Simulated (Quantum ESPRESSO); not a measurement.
```
KNaClI
1.0
    4.51040     0.00000     0.00000
    0.00000     4.51040     0.00000
    0.00000     0.00000     6.81906
K Na I Cl
1 1 1 1
Direct
  0.50000   0.50000   0.50000
  0.00000   0.00000   0.00000
  0.50000   0.50000   0.00000
  0.00000   0.00000   0.50000
```
The cell comes from the Materials Project (a computed structure). It is KNaICl in P4/mmm; whether this form has been observed was not checked. Stability against distortions was not tested.

With PBE (a modified build of Quantum ESPRESSO; gradients by PAW reconstruction on its ground state; JTH PAW datasets, 30 Ha):

| quantity | PBE |
|---|---|
| Vzz Na (a.u.) | 0.060 |
| Vzz I (a.u.) | -0.855 |

Cores are frozen. Against all-electron runs on small test molecules, this scheme's |Vzz| missed by +10 % on K, −3 to −9 % on Cl. Na, I had no test against all-electron runs. Spin–orbit coupling is left out, a limit on I.

**Question.** What does the LDA, on its own JTH datasets and the same geometry, give?

**Answer.** 
```json
[
 {"quantity": "Vzz Na (a.u.)", "LDA": "0.049", "LDA − PBE": "-0.011"},
 {"quantity": "Vzz I (a.u.)", "LDA": "-0.843", "LDA − PBE": "+0.012"}
]
```

As single numbers, gradients under 0.02 a.u. lie near what cutoff and mesh leave (some 0.003 a.u. in our sweeps).
